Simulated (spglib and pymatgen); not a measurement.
LiSiNO: one structure

```yaml
crystal:
  lattice:
    - [5.18101, 0.00000, 0.00000]
    - [0.00000, 6.34068, 0.00000]
    - [0.00000, 0.00000, 4.74236]
  atoms:
    - { symbol: Li, position: [0.59687, 0.38691, 0.99944] }
    - { symbol: Li, position: [0.40313, 0.61309, 0.49944] }
    - { symbol: Li, position: [0.90313, 0.38691, 0.49944] }
    - { symbol: Li, position: [0.09687, 0.61309, 0.99944] }
    - { symbol: Si, position: [0.41914, 0.12081, 0.51092] }
    - { symbol: Si, position: [0.58086, 0.87919, 0.01092] }
    - { symbol: Si, position: [0.08086, 0.12081, 0.01092] }
    - { symbol: Si, position: [0.91914, 0.87919, 0.51092] }
    - { symbol: N, position: [0.39129, 0.08565, 0.14690] }
    - { symbol: N, position: [0.60871, 0.91435, 0.64690] }
    - { symbol: N, position: [0.10871, 0.08565, 0.64690] }
    - { symbol: N, position: [0.89129, 0.91435, 0.14690] }
    - { symbol: O, position: [0.04044, 0.65518, 0.59274] }
    - { symbol: O, position: [0.95956, 0.34482, 0.09274] }
    - { symbol: O, position: [0.45956, 0.65518, 0.09274] }
    - { symbol: O, position: [0.54044, 0.34482, 0.59274] }
```

Compute the reciprocal basis b1, b2, b3 (a_i·b_j = 2π δ_ij).

rows in 1/Å:
```
1.2127  0.0000  0.0000
0.0000  0.9909  0.0000
0.0000  0.0000  1.3249
```

Zone volume 1.592 Å⁻³.

How many irreducible k-points remain of a Γ-centred 5×4×5 mesh, with time reversal?

27 of 100.

Structure: Materials Project mp-6015, relaxed with DFT. Worked out with spglib and pymatgen to 0.01 Å.
